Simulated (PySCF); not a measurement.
# A small calculation by hand: oscillator strength and radiative lifetime

C4H6ClF, SMILES C=C(Cl)[C@H](C)F.

The structure is a stationary point at ωB97X-D3(BJ)/def2-SVP. The structure was generated by enumeration; whether it is a known compound was not checked. One conformer was computed; it need not be the lowest.

TDDFT-PBE/def2-SVPD (PySCF) puts the first singlet state with f over 0.02 at 6.29 eV (vertical), with the transition dipole (-0.647, 0.482, -0.637) in atomic units.

Task: Find the oscillator strength, the wavelength and the radiative lifetime that this transition would have in vacuum if emission retraced absorption.

Result: 
|μ|² = 1.0567 au, so |μ| = 2.61 D. ΔE = 6.29/27.211 = 0.2312 hartree. f = (2/3) ΔE |μ|² = 0.163 (the program prints 0.163).
λ = 1239.84/6.29 = 197 nm; ν = 50732 cm⁻¹.
Einstein's coefficient A = 0.6670 ν² f s⁻¹ (ν in cm⁻¹) = 2.8e8 s⁻¹, so τ = 1/A = 3.6 ns. This state is S2; the lower singlet has f = 0.000. The figure is the radiative limit of this one transition; relaxation, internal conversion, crossing to triplets and a medium change what is measured.
